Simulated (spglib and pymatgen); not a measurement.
Simulated powder pattern, Cu Kα, λ = 1.54184 Å (kinematic, ideal powder, no thermal factors, no anomalous dispersion; the 14 strongest lines at most, above 1 %, up to 2θ = 90°):

```csv
2θ (°),I/Imax (%)
30.15,13
31.31,100
31.66,10
36.11,16
37.41,7.3
38.70,21
39.42,20
49.83,6.5
50.15,6.6
53.97,9.5
54.28,6.7
56.44,14
65.47,12
66.46,11
```

Q: Which structure gives this pattern?
A) Cu4SnS4, Pnma (No. 62), a = 13.6484 Å, b = 7.6361 Å, c = 6.4370 Å, α = β = γ = 90.00°
B) LaCeSn6, P4/mmm (No. 123), a = b = 4.7686 Å, c = 9.5278 Å, α = β = γ = 90.00°
C) La2CuSn4, Amm2 (No. 38), a = 4.5715 Å, b = 4.6530 Å, c = 17.7853 Å, α = β = γ = 90.00°
D) La2Al3Sn, Pmm2 (No. 25), a = 4.4887 Å, b = 4.4948 Å, c = 7.8004 Å, α = β = γ = 90.00°

A: C, La2CuSn4, Amm2 (No. 38), a = 4.5715 Å, b = 4.6530 Å, c = 17.7853 Å, α = β = γ = 90.00°

Other candidates: LaCeSn6, DFT-relaxed, Materials Project mp-1223176; Cu4SnS4, DFT-relaxed, Materials Project mp-504536; La2Al3Sn, DFT-relaxed, Materials Project mp-1223225.

Structure: Materials Project mp-1223589, relaxed with DFT. By spglib and pymatgen, symprec 0.01 Å.
